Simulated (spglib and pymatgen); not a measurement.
Sr(MgBi)2 in P-3m1

Space group P-3m1 (No. 164); a = b = 4.8297 Å, c = 7.9829 Å, α = β = 90.00°, γ = 120.00°

| atom | site | symmetry | x | y | z |
|---|---|---|---|---|---|
| Sr | 1a | -3m. | 0.0000 | 0.0000 | 0.0000 |
| Mg | 2d | 3m. | 0.6667 | 0.3333 | 0.3750 |
| Bi | 2d | 3m. | 0.3333 | 0.6667 | 0.2533 |

Question: List all atoms of the conventional cell.

Answer: 5 atoms, in fractional coordinates:

```csv
atom,x,y,z
Sr,0.0000,0.0000,0.0000
Mg,0.3333,0.6667,0.6250
Mg,0.6667,0.3333,0.3750
Bi,0.3333,0.6667,0.2533
Bi,0.6667,0.3333,0.7467
```

Structure: Materials Project mp-1069695, relaxed with DFT. Worked out with spglib and pymatgen to 0.01 Å.
